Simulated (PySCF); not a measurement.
Gas-phase reaction: Si₂O(OH)₆ + O → 2 SiO + 3 H₂O₂

Energies from PySCF (xtb for GFN2), thermal terms from the rigid-rotor harmonic-oscillator model, ideal gas at 1 bar. S°(298 K) at PBE0/def2-TZVP differs from the NASA 1993 table for H₂O₂ (-8 J/mol/K); whether the harmonic model or the table's entry is off was not settled. † marks an energy on the PBE0/def2-TZVP geometry and frequencies; other levels use their own. 6-31G* has spherical d functions here. Open shells (unrestricted): O (multiplicity 3, electronic degeneracy 9); the rest are closed-shell singlets. GFN2 has no spin-polarisation term. Spin-orbit splitting is ignored; it lowers the true energy and changes the entropy of O. B3LYP is the form with VWN-RPA correlation. No R ln 2 is added for the mirror-image form of Si₂O(OH)₆, H₂O₂. Si₂O(OH)₆: computed as isolated molecules; such fragments, hydroxides, amides, oligomers or adducts are transient or little studied in the gas. The harmonic model lacks anharmonicity and excited electronic states, which grow with temperature; levels with a mode under 35 cm⁻¹ are left out. Internal rotation in Si₂O(OH)₆, H₂O₂ is treated as a harmonic vibration of one conformer, which makes the entropy rough. Warning, point group unlike the PBE0 one: H₂O₂ (GFN2-xTB).

ΔH° and ΔS° at 298 K: B3LYP/6-31G* 1452 kJ, 503 J/K; GFN2-xTB 941 kJ, 483 J/K; M06-2X/def2-TZVP† 1691 kJ, 490 J/K; PBE0/def2-TZVP 1600 kJ, 490 J/K; ωB97X-V/def2-TZVP† 1623 kJ, 490 J/K.

**Question.** With the heat capacities included, give log10 K (1 bar) at 1200, 1400, 1600, 1800, 2500 K from B3LYP/6-31G*, GFN2-xTB, M06-2X/def2-TZVP†, PBE0/def2-TZVP, ωB97X-V/def2-TZVP†.

**Answer.** 
```csv
T (K),B3LYP/6-31G*,GFN2-xTB,M06-2X/def2-TZVP†,PBE0/def2-TZVP,ωB97X-V/def2-TZVP†
1200,-38.5,-17.5,-49.7,-45.8,-46.8
1400,-29.8,-12.0,-39.6,-36.2,-37.0
1600,-23.4,-7.9,-32.0,-29.0,-29.8
1800,-18.4,-4.8,-26.1,-23.5,-24.2
2500,-7.4,2.0,-13.2,-11.3,-11.8
```
